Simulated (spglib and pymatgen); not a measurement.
Hf₄GeSb₇ in Pm

Space group Pm (No. 6); a = 7.302 Å, b = 3.970 Å, c = 9.542 Å, α = γ = 90.00°, β = 90.44°

```json
[
 {"atom": "Hf", "site": "1a", "symmetry": "m", "x": "0.7569", "y": "0.0000", "z": "0.3409"},
 {"atom": "Hf", "site": "1a", "symmetry": "m", "x": "0.2643", "y": "0.0000", "z": "0.1691"},
 {"atom": "Hf", "site": "1b", "symmetry": "m", "x": "0.2408", "y": "0.5000", "z": "0.6569"},
 {"atom": "Hf", "site": "1b", "symmetry": "m", "x": "0.7415", "y": "0.5000", "z": "0.8351"},
 {"atom": "Ge", "site": "1a", "symmetry": "m", "x": "0.3677", "y": "0.0000", "z": "0.4547"},
 {"atom": "Sb", "site": "1a", "symmetry": "m", "x": "0.4334", "y": "0.0000", "z": "0.8485"},
 {"atom": "Sb", "site": "1a", "symmetry": "m", "x": "0.9290", "y": "0.0000", "z": "0.6447"},
 {"atom": "Sb", "site": "1b", "symmetry": "m", "x": "0.5693", "y": "0.5000", "z": "0.1517"},
 {"atom": "Sb", "site": "1b", "symmetry": "m", "x": "0.0790", "y": "0.5000", "z": "0.3582"},
 {"atom": "Sb", "site": "1a", "symmetry": "m", "x": "0.8700", "y": "0.0000", "z": "0.0466"},
 {"atom": "Sb", "site": "1b", "symmetry": "m", "x": "0.6121", "y": "0.5000", "z": "0.5389"},
 {"atom": "Sb", "site": "1b", "symmetry": "m", "x": "0.1358", "y": "0.5000", "z": "0.9546"}
]
```

**Question.** Do the factor-group analysis of the Γ-point phonons.

**Answer.** Point group m, 12 atoms in the primitive cell, 36 modes. Γ = 24A' + 12A''. Acoustic: 2A' + A''. IR active: 22A' + 11A''. Raman active: 22A' + 11A''. Silent: none. (Labels as in phonopy's character tables, standard setting.)

**Question.** State what symmetry allows for the dielectric, piezoelectric and elastic tensors.

**Answer.** Point group: m
Centre of inversion: no
Chiral (Sohncke) group: no
Spontaneous polarisation: allowed, components x, z
Dielectric tensor: 4 independent; non-zero ε11, ε22, ε33, ε13
Piezoelectric tensor: 10 independent; non-zero d11, d12, d13, d15, d24, d26, d31, d32, d33, d35
Elastic tensor: 13 independent; non-zero C11, C12, C13, C15, C22, C23, C25, C33, C35, C44, C46, C55, C66

(Cartesian frame: b along y, a along x; Voigt indices.)

The structure is the DFT-relaxed one (GGA, GGA+U or r2SCAN) of Materials Project entry mp-1224386. Analysis: spglib and pymatgen, 0.01 Å.
